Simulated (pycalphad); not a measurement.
All values are pycalphad results on the COST 507 light-alloy database (1999) (1 atm), not direct measurements. These are 1990s assessments: newer ones move some temperatures and phases. Phase fractions are per mole of atoms.

**Question.** Give the equilibrium state of Al-31.04Sn (wt.%) at 302 °C.

**Answer.** fcc, fraction 0.903, with 0.06 Sn wt.%; liquid, fraction 0.097, with 98.9 Sn wt.%.

**Question.** Give the equilibrium state of Al-31.04Sn (wt.%) at 202 °C.

**Answer.** 
```
T = 475.00 K, P = 101325 Pa, N = 1 mol of atoms
G = -15580 J/mol, H = 4590 J/mol, S = 42.46 J/(mol K)  (SER reference)
chemical potentials (J/mol): Al -14557, Sn -25578
phase             fraction      x(Al)      x(Sn)
FCC_A1              0.9066     1.0000   1.95e-05
BCT_A5              0.0934     0.0071     0.9929
```

FCC_A1 is fcc; BCT_A5 is bct (Sn).
